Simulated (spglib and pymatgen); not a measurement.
Space group C2/m (No. 12); a = 9.8477 Å, b = 3.9745 Å, c = 10.1622 Å, α = γ = 90.00°, β = 106.67°

```
atom  site  symmetry       x       y       z
----  ----  --------  ------  ------  ------
Sm      4i         m  0.2202  0.0000  0.2057
Ti      4i         m  0.3797  0.0000  0.5662
Cl      4i         m  0.3865  0.5000  0.0955
O       4i         m  0.1677  0.0000  0.4386
O       4i         m  0.1488  0.5000  0.2588
O       4i         m  0.4234  0.0000  0.3787
```

Problem. Describe the stacking of atomic layers parallel to (001) and the surface mesh of an ideal cut.

Solution. Surface mesh 3.974 Å × 5.310 Å, angle 112.0°, area 19.57 Å². The stacking repeats (up to a lateral shift) every 9.735 Å. Layers (atoms within 0.1 Å grouped), per mesh:

```json
[
 {"layer": "1", "height (Å)": "0.00", "atoms": "Cl", "gap to next (Å)": "1.07"},
 {"layer": "2", "height (Å)": "1.07", "atoms": "Sm", "gap to next (Å)": "0.52"},
 {"layer": "3", "height (Å)": "1.59", "atoms": "O", "gap to next (Å)": "1.17"},
 {"layer": "4", "height (Å)": "2.76", "atoms": "O", "gap to next (Å)": "0.56"},
 {"layer": "5", "height (Å)": "3.32", "atoms": "Ti O", "gap to next (Å)": "1.24"},
 {"layer": "6", "height (Å)": "4.56", "atoms": "O Ti", "gap to next (Å)": "0.56"},
 {"layer": "7", "height (Å)": "5.12", "atoms": "O", "gap to next (Å)": "1.17"},
 {"layer": "8", "height (Å)": "6.29", "atoms": "O", "gap to next (Å)": "0.52"},
 {"layer": "9", "height (Å)": "6.80", "atoms": "Sm", "gap to next (Å)": "1.07"},
 {"layer": "10", "height (Å)": "7.88", "atoms": "Cl", "gap to next (Å)": "1.86"}
]
```

Structure: Materials Project mp-555184, relaxed with DFT. By spglib and pymatgen, symprec 0.01 Å.
